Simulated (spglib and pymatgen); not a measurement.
# Mg₂FeWO₆: a form to analyse

Space group P1 (No. 1); a = 5.231 Å, b = 5.233 Å, c = 5.568 Å, α = 90.60°, β = 117.39°, γ = 119.87°

| atom | site | symmetry | x | y | z |
|---|---|---|---|---|---|
| Mg | 1a | 1 | 0.4248 | 0.7028 | 0.1293 |
| Mg | 1a | 1 | 0.4335 | 0.2065 | 0.6389 |
| Fe | 1a | 1 | 0.0020 | 0.4899 | 0.4949 |
| W | 1a | 1 | 0.0234 | 0.0030 | 0.0260 |
| O | 1a | 1 | 0.1891 | 0.9035 | 0.8188 |
| O | 1a | 1 | 0.5592 | 0.6302 | 0.8247 |
| O | 1a | 1 | 0.9121 | 0.2640 | 0.8238 |
| O | 1a | 1 | 0.9144 | 0.0940 | 0.3053 |
| O | 1a | 1 | 0.2067 | 0.8060 | 0.3017 |
| O | 1a | 1 | 0.4928 | 0.3843 | 0.2987 |

### Question
Compute the powder pattern for Cu Kα radiation (λ = 1.54184 Å).

### Answer
Simulated powder pattern, Cu Kα, λ = 1.54184 Å (kinematic, ideal powder, no thermal factors, no anomalous dispersion; the 30 strongest lines at most, above 1 %, up to 2θ = 90°):

```tsv
2θ (°)	I/Imax (%)	hkl
18.89	63	(001)
20.52	51	(1 -1 0)
20.59	51	(010)
20.62	51	(-1 0 1)
23.23	100	(100)
23.26	99	(0 -1 1)
23.50	97	(-1 1 1)
31.98	68	(1 -1 1)
32.25	65	(011)
32.29	67	(-1 0 2)
34.21	52	(1 1 -1)
34.27	51	(1 -2 0)
34.28	52	(-2 1 1)
39.23	24	(1 -2 1)
39.33	24	(110)
39.64	24	(-2 1 2)
41.94	17	(-2 0 2)
47.50	28	(200)
47.55	27	(0 -2 2)
48.06	27	(-2 2 2)
52.00	20	(2 -1 1)
52.04	23	(1 -2 2)
52.25	23	(111)
52.34	20	(1 1 -3)
52.64	20	(-1 2 2)
52.69	22	(-2 1 3)
55.03	20	(2 1 -1)+(1 -3 1)
61.28	21	(0 -3 1)
61.30	21	(-3 0 2)
61.43	20	(-3 3 1)
```

Coordinates from mp-1047202 of the Materials Project (computed, not measured). Analysis: spglib and pymatgen, 0.01 Å.
